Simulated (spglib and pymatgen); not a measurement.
## GdAg(WO₄)₂: one structure

```cif
data_Ag4Gd4O32W8
_chemical_formula_sum 'Gd4 Ag4 W8 O32'
_space_group_name_H-M_alt 'C2/m'
_space_group_IT_number 12
_space_group_name_Hall '-C 2y'
_cell_length_a 10.16961
_cell_length_b 10.91080
_cell_length_c 7.38150
_cell_angle_alpha 90.000
_cell_angle_beta 127.314
_cell_angle_gamma 90.000
loop_
_atom_site_label
_atom_site_type_symbol
_atom_site_symmetry_multiplicity
_atom_site_Wyckoff_symbol
_atom_site_fract_x
_atom_site_fract_y
_atom_site_fract_z
_atom_site_occupancy
Gd1 Gd 4 g 0.00000 0.30040 0.00000 1
Ag1 Ag 4 i 0.31490 0.00000 0.48240 1
W1 W 4 i 0.28840 0.50000 0.03300 1
W2 W 4 h 0.50000 0.33660 0.50000 1
O1 O 8 j 0.27380 0.37530 0.24370 1
O2 O 8 j 0.04880 0.26580 0.35450 1
O3 O 8 j 0.17180 0.12900 0.08530 1
O4 O 4 i 0.02150 0.00000 0.34240 1
O5 O 4 i 0.44290 0.00000 0.13690 1
```

### Question
Compute the powder pattern for Cu Kα radiation (λ = 1.54184 Å).

### Answer
Simulated powder pattern, Cu Kα, λ = 1.54184 Å (kinematic, ideal powder, no thermal factors, no anomalous dispersion; the 30 strongest lines at most, above 1 %, up to 2θ = 90°):

```
2θ (°)  I/Imax (%)             hkl
------  ----------  --------------
14.60           21        (-1 1 1)
17.54           18        (-2 0 1)
23.99           16        (-2 2 1)
27.40           64        (-1 3 1)
27.45          100           (220)
27.99           56        (-3 1 1)
29.45           85        (-2 2 2)
30.45           65           (002)
32.83          8.8           (040)
34.19           38           (131)
35.44          8.5        (-1 3 2)
35.50           15        (-4 0 2)
37.89           16        (-3 1 3)
41.32           26        (-2 4 2)
44.82           23  (400)+(-3 3 3)
45.50           26           (311)
47.73           11        (-1 3 3)
49.95           18        (-3 5 1)
49.98           11        (-4 0 4)
50.17           14           (060)
50.47          9.5        (-4 4 1)
51.09           16           (222)
52.89           16        (-4 4 3)
53.08           22        (-5 3 3)
54.66           13        (-2 2 4)
55.03           26        (-5 3 1)
59.83           15           (062)
60.62           15           (133)
62.53           11           (351)
74.36          9.1           (531)
```

Structure: Materials Project mp-1212867, relaxed with DFT. Worked out with spglib and pymatgen to 0.01 Å.
